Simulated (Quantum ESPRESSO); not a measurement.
KRb2ScCl6, space group Fm-3m (No. 225):

```
KRb2ScCl6
1.0
    0.00000     5.48942     5.48942
    5.48942     0.00000     5.48942
    5.48942     5.48942     0.00000
K Rb Sc Cl
1 2 1 6
Direct
  0.50000   0.50000   0.50000
  0.75000   0.75000   0.75000
  0.25000   0.25000   0.25000
  0.00000   0.00000   0.00000
  0.77247   0.22753   0.22753
  0.22753   0.77247   0.77247
  0.22753   0.77247   0.22753
  0.77247   0.22753   0.77247
  0.22753   0.22753   0.77247
  0.77247   0.77247   0.22753
```
Geometry: a computed entry of the Materials Project; it was not checked against measured cells. It is KRb2ScCl6 in Fm-3m; whether this form has been observed was not checked. Stability against distortions was not tested. The run has no spin polarisation.

```csv
site,Wyckoff letter,site symmetry
K,b,m-3m
Rb,c,-43m
Sc,a,m-3m
Cl,e,4mm
```

Cores are frozen. Against all-electron runs on small test molecules, this scheme's |Vzz| missed by −3 to −9 % on Cl.

### Question
Where does symmetry force the field gradient to vanish or to be axial, and what does a PBE PAW density (pw.x of a modified build of Quantum ESPRESSO, JTH datasets) with the all-electron reconstruction of Petrilli and co-workers give?

### Answer
```json
[
 {"site": "K", "by symmetry": "vanishes (cubic site)", "Vzz (a.u.)": "0", "η_Q": "–"},
 {"site": "Rb", "by symmetry": "vanishes (cubic site)", "Vzz (a.u.)": "0", "η_Q": "–"},
 {"site": "Sc", "by symmetry": "vanishes (cubic site)", "Vzz (a.u.)": "0", "η_Q": "–"},
 {"site": "Cl", "by symmetry": "axial, η = 0 (an axis of order 3 or more)", "Vzz (a.u.)": "0.491", "η_Q": "0.00"}
]
```
